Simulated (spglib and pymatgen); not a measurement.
KICl2: monoclinic, a = 8.4744 Å, b = 11.0924 Å, c = 12.2012 Å, α = 90.00°, β = 107.70°, γ = 90.00°.

Q: Give the spacings of the planes (0 3 -1) and (-2 2 1) and the angle between them.

A: d(0 3 -1) = 3.523 Å, d(-2 2 1) = 3.365 Å, angle between normals 55.4°; both lie in the zone [526].

Q: Compute d for (2 -1 0) and (1 3 -2) and their interplanar angle.

A: d(2 -1 0) = 3.793 Å, d(1 3 -2) = 3.084 Å, angle between normals 94.5°; both lie in the zone [247].

Q: Compute d for (231) and (2 1 -2) and their interplanar angle.

A: d(231) = 2.541 Å, d(2 1 -2) = 3.697 Å, angle between normals 52.7°; both lie in the zone [-7 6 -4].

Coordinates from mp-628908 of the Materials Project (computed, not measured). (spglib and pymatgen; tolerance 0.01 Å.)
